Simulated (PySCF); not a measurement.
Gas-phase reaction: borazine + 3 H → 3 BH + 3 NH₂

Computed with PySCF and rigid-rotor harmonic-oscillator thermochemistry at 1 bar. † marks an energy on the PBE0/def2-TZVP geometry and frequencies; other levels use their own. 6-31G* has spherical d functions here. Open shells (unrestricted): H (multiplicity 2), NH₂ (multiplicity 2); the rest are closed-shell singlets. B3LYP is the form with VWN-RPA correlation. The harmonic model lacks anharmonicity and excited electronic states, which grow with temperature; levels with a mode under 35 cm⁻¹ are left out.

ΔH° and ΔS° at 298 K: B3LYP/6-31G* 1783 kJ, 469 J/K; B3LYP/def2-TZVP† 1722 kJ, 468 J/K; BLYP/def2-TZVP† 1695 kJ, 468 J/K.

Task: With the heat capacities included, give log10 K (1 bar) at 500, 600, 800, 1000, 1600 K from B3LYP/6-31G*, B3LYP/def2-TZVP†, BLYP/def2-TZVP†.

Result: 
| T (K) | B3LYP/6-31G* | B3LYP/def2-TZVP† | BLYP/def2-TZVP† |
|---|---|---|---|
| 500 | -161.7 | -155.4 | -152.6 |
| 600 | -130.7 | -125.4 | -123.1 |
| 800 | -92.0 | -88.0 | -86.3 |
| 1000 | -68.9 | -65.7 | -64.3 |
| 1600 | -34.6 | -32.6 | -31.8 |
